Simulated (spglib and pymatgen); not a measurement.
Space group P6₃/mmc (No. 194); a = 5.220 Å, b = 5.220 Å, c = 8.184 Å, α = 90.00°, β = 90.00°, γ = 120.00°

| atom | site | symmetry | x | y | z |
|---|---|---|---|---|---|
| Hf | 4f | 3m. | 0.3333 | 0.6667 | 0.0606 |
| V | 6h | mm2 | 0.3399 | 0.1699 | 0.2500 |
| Ru | 2a | -3m. | 0.0000 | 0.0000 | 0.0000 |

Task: Which reflections appear in the electron diffraction pattern down [211]?

Result: one of each Friedel pair, out to 0.85 1/Å (kinematic intensities, thin crystal, no double diffraction; above 0.5 % of the strongest):

```json
[
 {"hkl": "1 0 -2", "g (1/Å)": "0.330", "d (Å)": "3.034", "I (%)": "0.7"},
 {"hkl": "1 -2 0", "g (1/Å)": "0.383", "d (Å)": "2.610", "I (%)": "96"},
 {"hkl": "2 -2 -2", "g (1/Å)": "0.505", "d (Å)": "1.978", "I (%)": "8.7"},
 {"hkl": "0 2 -2", "g (1/Å)": "0.505", "d (Å)": "1.978", "I (%)": "8.7"},
 {"hkl": "2 -3 -1", "g (1/Å)": "0.598", "d (Å)": "1.672", "I (%)": "0.6"},
 {"hkl": "1 -3 1", "g (1/Å)": "0.598", "d (Å)": "1.672", "I (%)": "0.6"},
 {"hkl": "3 -2 -4", "g (1/Å)": "0.763", "d (Å)": "1.311", "I (%)": "6.0"},
 {"hkl": "1 2 -4", "g (1/Å)": "0.763", "d (Å)": "1.311", "I (%)": "6.0"},
 {"hkl": "2 -4 0", "g (1/Å)": "0.766", "d (Å)": "1.305", "I (%)": "100"},
 {"hkl": "3 -1 -5", "g (1/Å)": "0.846", "d (Å)": "1.182", "I (%)": "7.6"},
 {"hkl": "2 1 -5", "g (1/Å)": "0.846", "d (Å)": "1.182", "I (%)": "7.6"}
]
```

Coordinates from mp-1224435 of the Materials Project (computed, not measured). (spglib and pymatgen; tolerance 0.01 Å.)
